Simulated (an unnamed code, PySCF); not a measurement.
This triplet lies 0.62 eV below the relaxed singlet at the level frozen-core CCSD(T)/cc-pVTZ // PBE0-D3(BJ)/def2-TZVP (unnamed code).

Cartesian coordinates (Å):
```xyz
5

Al    -0.7624    -0.0154     0.0019
C      1.1047    -0.3614    -0.0222
Cl     2.6558     0.1724    -0.0006
H     -1.7138    -1.2728    -0.0603
H     -1.2842     1.4772     0.0812
```
Charge 0, spin multiplicity 3.

Q: Give the highest occupied spin orbital, dipole moment and total energy at the level PBE0-D3(BJ)/def2-TZVP in PySCF.

A: 
The highest occupied spin orbital comes out as -6.56 eV, the dipole moment is 0.32 D and the total energy is -20178.17 eV.
